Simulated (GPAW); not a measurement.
# Core-hole calculation of the Se K edge in zinc-blende (ZnSe)₁₋ₓ(BeSe)ₓ at x = 0.5, part 3 of 3

What does the Se K edge look like in zinc-blende (ZnSe)₁₋ₓ(BeSe)ₓ at x = 0.5?

GPAW 26.7.0; X-ray absorption from dipole matrix elements to empty bands, plane-wave PAW PBE.

So far. Step 5 (Spectrum with XCH, Se atom 2): Main maxima below 26 eV (height): 4.2 eV (1.54) and 14.0 eV (0.83). A K edge sees empty p states on the absorber. Step 5 (Spectrum with XCH, Se atom 2): The energy difference (zero at 12695 eV) isn't read as a photon energy: for so heavy an absorber the terms left out (the hole's spin, the functional's error) amount to tens of eV or more.

## (7) Spectrum with XCH, Zn atom 5

The holes are 7.6 Å apart. The excited electron is kept in the cell, where it fills the lowest empty states and screens the hole. After the field has converged, empty bands are computed with the density fixed and the dipole matrix elements are summed.

The absorber has 1 Se at 2.41 Å, 2 Se at 2.43 Å and 1 Se at 2.44 Å (tetrahedral).

xas.py

```python
import numpy as np
from ase import Atoms
from ase.parallel import parprint, paropen
from gpaw import GPAW, PW, FermiDirac, Mixer, MixerDif, setup_paths
from gpaw.test import gen
setup_paths.insert(0, '.')
gen('Zn', name='fch1s', xcname='PBE', corehole=(1, 0, 1), write_xml=True)
from gpaw.mpi import world
world.barrier()

atoms = Atoms('BeSeBeSeZnSeBeSeZnSeZnSeBeSeZnSe',
    cell=[[0, 5.4035, 5.4035],
     [5.4035, 0, 5.4035],
     [5.4035, 5.4035, 0]],
    scaled_positions=[[0.9995747, 0.0011459, 0.0000266],
     [0.1116153, 0.1127934, 0.1374155],
     [0.9986919, 0.0015145, 0.4982192],
     [0.1058824, 0.1316565, 0.6307149],
     [0.0021424, 0.5014972, 0.9991422],
     [0.1303717, 0.6319313, 0.1314245],
     [0.0006734, 0.5007226, 0.5008781],
     [0.112147, 0.6402619, 0.6106593],
     [0.4991798, 0.0011312, 0.000195],
     [0.6383101, 0.1388695, 0.1102972],
     [0.4965449, 0.9978012, 0.4984331],
     [0.6464707, 0.1162347, 0.6162552],
     [0.4993149, 0.4998447, 0.9995767],
     [0.6169717, 0.617265, 0.1170137],
     [0.4996889, 0.5002303, 0.5010173],
     [0.6391722, 0.6098695, 0.638816]],
    pbc=True)
atoms.calc = calc = GPAW(legacy_gpaw=True, mode=PW(400, force_complex_dtype=True), xc='PBE', setups={4: 'fch1s'},
    kpts={'size': (3, 3, 3), 'gamma': True}, occupations=FermiDirac(0.04),
    charge=-1, mixer=Mixer(0.1, 5, 50), maxiter=150,
    convergence={'density': 0.0001, 'eigenstates': 1e-6}, txt='scf.txt')
energy = atoms.get_potential_energy() + calc.get_reference_energy()
ef = calc.get_fermi_level()
out = dict(energy=energy, fermi=ef, forces=atoms.get_forces().tolist())
parprint(f'all-electron energy {energy:.4f} eV, Fermi level {ef:.4f} eV')
ev = np.array([[calc.get_eigenvalues(k, s) for k in range(len(calc.get_ibz_k_points()))] for s in range(calc.get_number_of_spins())])
out['homo'], out['lumo'], out['counts'] = ev[ev < ef].max(), ev[ev > ef].min(), sorted(set((ev < ef).sum((0, 2)).tolist()))
out['filled'] = (ev[:, 0] < ef).sum(1).tolist()

from ase.units import Ha
from gpaw.xas import dipole_matrix_elements
nb = int(calc.get_number_of_electrons() / 2) + 162
top, nb = nb, nb + 8 + nb // 12
nscf = calc.fixed_density(kpts={'size': (4, 4, 4), 'gamma': True}, nbands=nb,
    convergence={'bands': top, 'eigenstates': 5e-3}, maxiter=60, txt='nscf.txt')
cell = atoms.cell.array
ops = [cell.T @ U.T @ np.linalg.inv(cell.T) for U in nscf.wfs.kd.symmetry.op_scc]
filled = [52]  # bands filled in the ground state, by spin
E = np.arange(-6, 30, 0.1)
fwhm = np.interp(E, [4, 25], [1.67, 3.5])
Y, X, zero, highest = 0, 0, 1e9, 1e9
for spin in range(nscf.get_number_of_spins()):
    wfs = nscf.wfs
    mine = wfs.bd.get_slice()  # this rank's bands
    A = dipole_matrix_elements(wfs.setups[4])
    eps = np.zeros((wfs.kd.nibzkpts, nb))
    d = np.zeros((3, A.shape[1], wfs.kd.nibzkpts, nb), complex)
    for kpt in wfs.kpt_u:
        if kpt.s == spin and 4 in kpt.P_ani:
            eps[kpt.k, mine] = kpt.eps_n * Ha
            d[:, :, kpt.k, mine] = (kpt.weight * wfs.nspins / 2) ** 0.5 * np.inner(A, kpt.P_ani[4])
    world.sum(eps)
    world.sum(d)
    T = np.einsum('amkn,bmkn->abkn', d, d.conj()).real
    T = sum(np.einsum('ai,ijkn,bj->abkn', R, T, R) for R in ops) / len(ops)
    empty = np.ones_like(eps, bool) & (np.arange(nb) >= filled[spin])
    zero, highest = min(zero, eps[empty].min()), min(highest, eps[:, top - 1].min())
    lines = [(eps, T, empty)] if spin == 0 else lines + [(eps, T, empty)]
for eps, T, empty in lines:
    f = np.einsum('aakn->akn', T).reshape(3, -1)
    x = eps.ravel() - zero
    w = np.interp(x, E, fwhm) / 2.35482
    g = np.exp(-0.5 * ((E[:, None] - x) / w) ** 2) / (w * (2 * np.pi) ** 0.5)
    Y = Y + (f * empty.ravel()) @ g.T
    X = X + (f * ~empty.ravel()) @ g.T
out.update(E=E.round(2).tolist(), xas=Y.tolist(), xes=X.tolist(), zero=zero, valid=highest - zero, nk=len(eps), nb=nb)
for i in range(0, len(E), 10):
    parprint(f'{E[i]:7.2f}', *(f'{v:10.3e}' for v in Y[:, i]))
import json
with paropen('out.json', 'w') as f:
    json.dump(out, f)
```

Command:

```console
$ OMP_NUM_THREADS=1 mpirun -n 4 gpaw python xas.py
```

Numbers of over 12 decimals in the logs are rounded to 6 here.

The log of the run:

```text
Input parameters:
  charge: -1
  convergence: {density: 0.0001,
                eigenstates: 1e-06}
  kpts: {gamma: True,
         size: (3, 3, 3)}
  maxiter: 150
  mixer: {backend: pulay,
          beta: 0.1,
          method: separate,
          nmaxold: 5,
          weight: 50}
  mode: {ecut: 400.0,
         force_complex_dtype: True,
         name: pw}
  occupations: {fixmagmom: False,
[...]
*d    :    -0.022506
--------------------------------

Diagonalizing with gridspacing h=0.050

state   all-electron     PAW
-------------------------------
4s:      -0.591866    -0.592148
4p:      -0.335189    -0.335391
3d:      -1.022506    -1.022962
*f:                   -0.019081
-------------------------------
all-electron energy -716232.1103 eV, Fermi level 7.2704 eV
[...]
28.00  1.422e-07  1.495e-07  1.495e-07
  29.00  1.495e-07  1.559e-07  1.559e-07
[key lines of the parts left out:]
Converged after 16 iterations.
Dipole moment: (-31.422958, -34.486003, -34.540501) |e|*Ang
Free energy:    -64.585283
Fermi level: 7.27041
```

Wall time 4.3 min (4 MPI ranks of Arm Neoverse V2, shared host); peak memory 0.67 GiB; 17 min of CPU time.

The Zn K spectrum, Zn atom 5, excited-electron core hole (neutral cell) (energy from the bottom of the conduction band, which holds the excited electron; intensity scaled to a mean of 1 over the first 20 eV):

| E (eV) | isotropic | ε ∥ x | ε ∥ y |
| --- | --- | --- | --- |
| -2.0 | 0.00 | 0.00 | 0.00 |
| -1.4 | 0.00 | 0.00 | 0.00 |
| -0.8 | 0.01 | 0.01 | 0.01 |
| -0.2 | 0.04 | 0.05 | 0.03 |
| 0.4 | 0.14 | 0.17 | 0.12 |
| 1.0 | 0.33 | 0.41 | 0.29 |
| 1.6 | 0.59 | 0.73 | 0.52 |
| 2.2 | 0.90 | 1.06 | 0.82 |
| 2.8 | 1.25 | 1.37 | 1.19 |
| 3.4 | 1.60 | 1.65 | 1.58 |
| 4.0 | 1.82 | 1.79 | 1.83 |
| 4.6 | 1.74 | 1.67 | 1.77 |
| 5.2 | 1.49 | 1.42 | 1.52 |
| 5.8 | 1.27 | 1.22 | 1.29 |
| 6.4 | 1.14 | 1.11 | 1.15 |
| 7.0 | 1.07 | 1.06 | 1.08 |
| 7.6 | 1.01 | 0.99 | 1.02 |
| 8.2 | 0.91 | 0.87 | 0.93 |
| 8.8 | 0.82 | 0.76 | 0.85 |
| 9.4 | 0.80 | 0.73 | 0.83 |
| 10.0 | 0.86 | 0.80 | 0.89 |
| 10.6 | 0.98 | 0.92 | 1.00 |
| 11.2 | 1.12 | 1.08 | 1.14 |
| 11.8 | 1.25 | 1.24 | 1.26 |
| 12.4 | 1.32 | 1.33 | 1.32 |
| 13.0 | 1.29 | 1.31 | 1.28 |
| 13.6 | 1.17 | 1.19 | 1.16 |
| 14.2 | 1.03 | 1.05 | 1.02 |
| 14.8 | 0.92 | 0.93 | 0.91 |
| 15.4 | 0.84 | 0.86 | 0.83 |
| 16.0 | 0.78 | 0.81 | 0.76 |
| 16.6 | 0.74 | 0.77 | 0.72 |
| 17.2 | 0.72 | 0.75 | 0.70 |
| 17.8 | 0.74 | 0.76 | 0.73 |
| 18.4 | 0.78 | 0.79 | 0.78 |
| 19.0 | 0.81 | 0.81 | 0.81 |
| 19.6 | 0.81 | 0.82 | 0.81 |
| 20.2 | 0.78 | 0.79 | 0.78 |
| 20.8 | 0.75 | 0.76 | 0.74 |
| 21.4 | 0.73 | 0.74 | 0.73 |
| 22.0 | 0.75 | 0.75 | 0.74 |
| 22.6 | 0.78 | 0.78 | 0.77 |
| 23.2 | 0.81 | 0.80 | 0.81 |
| 23.8 | 0.83 | 0.82 | 0.83 |
| 24.4 | 0.84 | 0.83 | 0.84 |
| 25.0 | 0.85 | 0.84 | 0.85 |
| 25.6 | 0.85 | 0.84 | 0.85 |
| 26.2 | 0.85 | 0.84 | 0.85 |
| 26.8 | 0.85 | 0.84 | 0.86 |
| 27.4 | 0.87 | 0.84 | 0.88 |

Main maxima below 27 eV (height): 4.2 eV (1.82), 12.6 eV (1.32) and 19.4 eV (0.82). 

The total-energy difference is 9692.83 eV. One term is added: -30.96 eV, since the hole is spin-paired here and a spin-polarised one costs that much less in the free atom (computed apart). The photon energy is then 9661.87 eV. The tabulated edge of the element is 9659 eV. The functional leaves an error of a few eV in such absolute values.

## (8) Summary of results

* absorber and edge: Se K, atom 2 of the ground-state input (counted from 1)
* surroundings: 2 Be at 2.25 Å and 2 Zn at 2.42 Å (distorted tetrahedral)
* highest intensity below 24 eV: 4.2 eV above the zero, height 1.54

In words: The Se K edge of atom 2, with 2 Be at 2.25 Å and 2 Zn at 2.42 Å (distorted tetrahedral), has its highest intensity of the first 24 eV at 4.2 eV above the zero, 1.5 times the mean level of the first 20 eV (Gaussian full width 2.33 eV up to 4 eV, rising linearly to 3.5 eV at 25 eV). The script folds with a Gaussian, whereas the core hole's own line is a Lorentzian, so the onset is too steep and the first peak too high.

[Banner, clock and machine lines of the logs are left out without a mark of their own.]

[Logs are printed without paths, hosts, clocks, repeated set-up lines and the standing remarks that a program may print on its own settings, such as how far it seeks lower states.]

[Hosts, paths, dates, database ids (printed as entryN), source tags and the programs' standing remarks are cut or masked in the printed files.]

[Lists of maxima count a maximum above −3 eV only where it reaches 4 % of the highest in the window and stands out from its surroundings by 2 % of it (1.5 % where it reaches 55 %); shoulders and weaker maxima are passed over, and of the rest the first, up to two pre-edge ones and the few strongest are named.]
